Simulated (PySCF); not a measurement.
Gas-phase reaction: 2 C2HF5 + 2 C2H4 ⇌ 3 CH2CF2 + 2 CH2F2

Method: PySCF energies plus ideal-gas RRHO corrections (1 bar). † marks an energy on the PBE0/def2-TZVP geometry and frequencies; other levels use their own. MP2 freezes the core. 6-31G* has spherical d functions here. All species are closed-shell singlets. B3LYP is the form with VWN-RPA correlation. MP2 isn't extrapolated to the basis-set limit; its ΔH°(298 K) is 200.5 kJ in def2-SVP and 170.0 kJ in def2-TZVPP. The harmonic model lacks anharmonicity and excited electronic states, which grow with temperature; levels with a mode under 35 cm⁻¹ are left out. Internal rotation in C2HF5 is treated as a harmonic vibration of one conformer, which makes the entropy rough.

| level | ΔE electronic, kJ | ΔH°(298 K), kJ | ΔS°(298 K), J/K | ΔG°(2500 K), kJ |
|---|---|---|---|---|
| B3LYP/6-31G* | 180 | 176 | 180 | -226 |
| BLYP/def2-TZVP† | 100 | 96 | 183 | -314 |
| MP2/def2-TZVPP† | 174 | 170 | 183 | -240 |
| PBE/def2-SVP | 164 | 159 | 179 | -241 |
| PBE0/def2-SVP† | 186 | 182 | 183 | -229 |
| PBE0/def2-TZVP | 152 | 148 | 183 | -262 |
ΔH° is lowest at BLYP/def2-TZVP† and highest at PBE0/def2-SVP†. No reference value is set beside these.
